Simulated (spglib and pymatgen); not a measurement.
**Dy₅CoBi₂ in Pnma**

```cif
data_Bi8Co4Dy20
_chemical_formula_sum 'Dy20 Co4 Bi8'
_space_group_name_H-M_alt 'Pnma'
_space_group_IT_number 62
_space_group_name_Hall '-P 2ac 2n'
_cell_length_a 12.35112
_cell_length_b 8.80126
_cell_length_c 8.04567
_cell_angle_alpha 90.000
_cell_angle_beta 90.000
_cell_angle_gamma 90.000
loop_
_atom_site_label
_atom_site_type_symbol
_atom_site_symmetry_multiplicity
_atom_site_Wyckoff_symbol
_atom_site_fract_x
_atom_site_fract_y
_atom_site_fract_z
_atom_site_occupancy
Dy1 Dy 4 c 0.19845 0.75000 0.34754 1
Dy2 Dy 4 c 0.18851 0.25000 0.38299 1
Dy3 Dy 4 c 0.00208 0.25000 0.94894 1
Dy4 Dy 8 d 0.43685 0.03614 0.17479 1
Co1 Co 4 c 0.00819 0.25000 0.56254 1
Bi1 Bi 8 d 0.17330 0.00888 0.07033 1
```

Question: Do the factor-group analysis of the Γ-point phonons.

Answer: Point group mmm, 32 atoms in the primitive cell, 96 modes. Γ = 14Ag + 10B1g + 14B2g + 10B3g + 10Au + 14B1u + 10B2u + 14B3u. Acoustic: B1u + B2u + B3u. IR active: 13B1u + 9B2u + 13B3u. Raman active: 14Ag + 10B1g + 14B2g + 10B3g. Silent: 10Au. (Labels as in phonopy's character tables, standard setting.)

Coordinates from mp-1213372 of the Materials Project (computed, not measured). Analysis: spglib and pymatgen, 0.01 Å.
